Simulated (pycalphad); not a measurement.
Computed with pycalphad from the COST 507 light-alloy database (1999), at 1 atm. The data set is of 1999 and partly superseded. Kinetics are ignored, which matters at the lower temperatures.

Task: How does the equilibrium phase assembly of Y-0.47Cu (at.%) change on cooling from 1950 K to 525 K?

Result: 
| T (K) | phases above | phases below |
|---|---|---|
| 1788.1 | liquid | bcc + liquid |
| 1752.0 | bcc + liquid | hcp + liquid |
| 1070.0 | hcp + liquid | CUY + hcp |
Changes were sought between steps of 75 K, so a narrower field can be missed.

Database names, with the compositions (at.%) that they take in these runs: CUY: Y 50 Cu 50.
